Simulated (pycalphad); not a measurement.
All values are pycalphad results on the COST 507 light-alloy database (1999) (1 atm), not direct measurements. These are 1990s assessments: newer ones move some temperatures and phases. Phase fractions are per mole of atoms.

**Question.** Give the equilibrium state of Ce-67.46Al (wt.%) at 357 °C.

**Answer.** FCC_A1, fraction 0.603, with >99.99 Al wt.%; AL11_CEND3L, fraction 0.397, with 41.4 Al wt.%.

**Question.** Give the equilibrium state of Ce-67.46Al (wt.%) at 997 °C.

**Answer.** LIQUID, fraction 0.991, with 67.8 Al wt.%; AL11_CEND3L, fraction 0.009, with 41.4 Al wt.%.

Database names, with the compositions (at.%) that they take in these runs: AL11_CEND3L: Al 79 Ce 21. FCC_A1 is fcc.
